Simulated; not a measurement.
Molecule: AlCl$_{2}$ (charge +1, singlet). 
Geometry from a B3LYP-D3(BJ)/def2-TZVP optimisation:
```
Al
Cl 1 2.0033
Cl 1 2.0033 2 180.00
```
Charge +1, spin multiplicity 1.

Computed values are from the program. Cores are frozen in MP2, double hybrids, RPA and coupled cluster. Open shells: UHF or UKS. Spin-orbit coupling is left out. No relativistic terms. CBS(X,Y): correlation extrapolated as X^-3; Hartree-Fock from the larger set.

The total energy is -1161.3715 Eh at CCSD(T)/CBS(cc-pV(T+d)Z,cc-pV(Q+d)Z), the zero-point energy is 8.9 kJ/mol at B3LYP-D3(BJ)/def2-TZVP, harmonic and the highest harmonic wavenumber comes out as 794 cm⁻¹ at B3LYP-D3(BJ)/def2-TZVP. The entropy, 298 K, 1 atm is 63.4 cal/(mol K), RRHO at B3LYP-D3(BJ)/def2-TZVP and the T1 diagnostic comes out as 0.009 at CCSD/cc-pV(Q+d)Z.
